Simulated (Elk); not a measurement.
A self-consistent single point of KCl (I4mm, 2 atoms in the cell) with Elk.

Computed with PBE, all-electron FP-LAPW, Elk's shipped species files, APW+lo basis with extra local orbitals (Elk 10.2.4).

```
KCl
1.0
    0.00000     3.13557     3.13557
    3.13557     0.00000     3.13557
    3.13557     3.13557     0.00000
K Cl
1 1
Cartesian
  0.00000   0.00000   0.05000
  3.13557   3.13557   3.13557
```

Reference input (self-consistent single point, DFT, PBE, all-electron FP-LAPW, Elk's shipped species files, APW+lo basis with extra local orbitals): xctype = 20; rgkmax = 7.5; swidth = 0.000734986 Ha; ngridk = 3 3 3; gmaxvr = 14 1/bohr; nxlo = 2; lorbcnd = true; lmaxi = 3; maxscl = 100. This run's input differs from it in these lines:

```diff
@@ -48,3 +48,3 @@
 ngridk
-  3 3 3
+  9 9 9
```

Output (repeated stretches shortened):

```
│ Self-consistent loop started │
│ Loop number : 1 │
 total energy                :     -1068.29154629
│ Loop number : 2 │
 total energy                :     -1068.23899788
RMS change in Kohn-Sham potential (target) :   0.3674018791     (  0.1000000000E-05)
Absolute change in total energy (target)   :   0.5254841630E-01 (  0.1000000000E-03)
│ Loop number : 3 │
 total energy                :     -1067.38517389
RMS change in Kohn-Sham potential (target) :   0.2971482286     (  0.1000000000E-05)
Absolute change in total energy (target)   :   0.8669610935     (  0.1000000000E-03)
│ Loop number : 4 │
   [... lines left out ...]
Absolute change in total energy (target)   :   0.5011276378E-03 (  0.1000000000E-03)
│ Loop number : 13 │
 total energy                :     -1063.85860334
RMS change in Kohn-Sham potential (target) :   0.1250990025E-06 (  0.1000000000E-05)
Absolute change in total energy (target)   :   0.1498610827E-03 (  0.1000000000E-03)
│ Loop number : 14 │
 total energy                :     -1063.85860172
RMS change in Kohn-Sham potential (target) :   0.3938525335E-07 (  0.1000000000E-05)
Absolute change in total energy (target)   :   0.3908915028E-04 (  0.1000000000E-03)
Convergence targets achieved

│ Loop number : 15 │

Energies :
 Fermi                       :    -0.129811363448E-01
 total energy                :     -1063.85860186

Density of states at Fermi energy :   0.1357902975E-06
 (states/Hartree/unit cell)

Estimated indirect band gap :   0.1914694527
 from k-point      1 to k-point      1
Estimated direct band gap   :   0.1914694527
 at k-point      1

Charges :
 core                        :    20.00000000
 valence                     :    16.00000000
 interstitial                :    2.718869663
 muffin-tins (core leakage)
  species :    1 (K)
   atom    1                 :    17.59986599     (  0.1139180164E-06)
  species :    2 (Cl)
   atom    1                 :    15.68126435     (  0.1538408018E-04)
 total in muffin-tins        :    33.28113034
 total calculated charge     :    36.00419857
 total charge                :    36.00000000
 error                       :   0.4198566688E-02

│ Self-consistent loop stopped │
```

The run converged in 15 iterations. The count includes the last loop, which Elk runs after its targets are met. Against the reference run the free energy drops by 1.2 meV/atom and the gap on the mesh moves little (5.208 to 5.210 eV).

The starting cell has typed, rounded lattice constants, without a prior relaxation at this level. Its lattice was rescaled by up to half a per cent. One atom was moved a little off its site on purpose. Values depend on the basis (sphere radii, cutoffs, local orbitals), which need not be converged.
